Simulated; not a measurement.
This concerns the formation energy of the neutral V_Ti in SrTiO3 (cubic perovskite, Pm-3m). Reaction: 8 SrTiO3 (cubic perovskite) → cell A + Ti (hcp).

Cell A: a supercell of 40 sites of SrTiO3 (cubic perovskite, Pm-3m) with one empty Ti site amid 6 O; partly filled levels (a metallic host or states in the gap) with PBE; spin state with PBE: parallel moments, net moment 3.3 μB a cell, k-point mesh 3×3×3.
```
CELL_PARAMETERS angstrom
      7.87284     0.00000     0.00000
      0.00000     7.87284     0.00000
      0.00000     0.00000     7.87284
ATOMIC_POSITIONS crystal
  Sr 0.00854 0.01010 0.01408
  O  0.24950 0.98871 0.25227
  O  0.98702 0.25035 0.25020
  O  0.24986 0.24973 0.98924
  Sr 0.00896 0.01057 0.49130
  Ti 0.24782 0.24955 0.75177
  O  0.25199 0.00062 0.74940
  O  0.99894 0.25555 0.75154
  O  0.24828 0.25182 0.51328
  Sr 0.00840 0.48819 0.01462
  Ti 0.24795 0.75024 0.25269
  O  0.24883 0.51272 0.25033
  O  0.99897 0.75176 0.25294
  O  0.24697 0.75250 0.99771
  Sr 0.00869 0.48763 0.49173
  Ti 0.24197 0.74952 0.75215
  O  0.25362 0.50414 0.75171
  O  0.00340 0.75384 0.74060
  O  0.25866 0.75020 0.50126
  Sr 0.48600 0.01007 0.01365
  Ti 0.74850 0.24935 0.25242
  O  0.74935 0.00060 0.24040
  O  0.51101 0.25084 0.25197
  O  0.74870 0.26114 0.99770
  Sr 0.48647 0.01024 0.49170
  Ti 0.74805 0.24364 0.75283
  O  0.75428 0.00501 0.75436
  O  0.50248 0.25343 0.74963
  O  0.75068 0.24773 0.50121
  Sr 0.48611 0.48812 0.01424
  Ti 0.74766 0.74991 0.25854
  O  0.74992 0.50415 0.25421
  O  0.50250 0.75102 0.24165
  O  0.75945 0.74707 0.99698
  Sr 0.48674 0.48769 0.49202
  Ti 0.74282 0.74378 0.75793
  O  0.75190 0.50470 0.73947
  O  0.50311 0.75560 0.75348
  O  0.74689 0.76234 0.49670
```

Reference: Ti (hcp, P6₃/mmc), 2 atoms in the cell; spin state with PBE: run without spin, k-point mesh 24×24×14 on the run's own vectors. Conventional cell: a = 2.9399 Å, b = 2.9399 Å, c = 4.6538 Å, α = 90.00°, β = 90.00°, γ = 120.00°.

Reference: SrTiO3 (cubic perovskite, Pm-3m), 40 atoms in the cell, the relaxed perfect crystal repeated, atoms not moved again; spin state with PBE: run without spin, k-point mesh 3×3×3 on the run's own vectors.

Computed with an electronic-structure code (plane waves, PAW), the program's default PAW set, cutoff 420 eV, 500 eV for r2SCAN. The structures are at rest with PBE, within the held lattices; other levels are single points on them. Neutral cells; Fermi-Dirac smearing of at most 0.10 eV in the solids, energies taken to zero width. The lattices are those relaxed with PBE, so at other levels the solids can be strained, which adds to the spread. Larger cells are relaxed from a start prepared with the learned potential CHGNet, on a coarser mesh till forces fall under 0.03 eV/Å, which some starts already meet. A dispersion term (D3(BJ), or D4 for r2SCAN) was computed beside these levels and is taken off wherever the name lacks it. Nuclei at rest; no vibrational terms. Cells are local rest points, mostly with their start's symmetry. No search over spin orders was made beyond those shown. No correction for cell size. Mesh and cell size may move defect energies by 0.1 eV or more. The value holds for the reservoirs listed; other chemical potentials shift it. The ideal host is held by its symmetry; this phase can be unstable at 0 K, and cells of lower symmetry may take up part of its distortion.

Task: Estimate the value that r2SCAN returns for this input.

Result: 16.16 eV, for 8 SrTiO3 (cubic perovskite) → cell A + Ti (hcp).

Task: List the value at the remaining levels and say how far they part.

Result: 
| Method | value (eV) | less r2SCAN |
|---|---|---|
| PBE | 14.52 | -1.64 |

The levels shown span 1.64 eV, from PBE (14.52) to r2SCAN (16.16).

The program is a code for electronic structure.
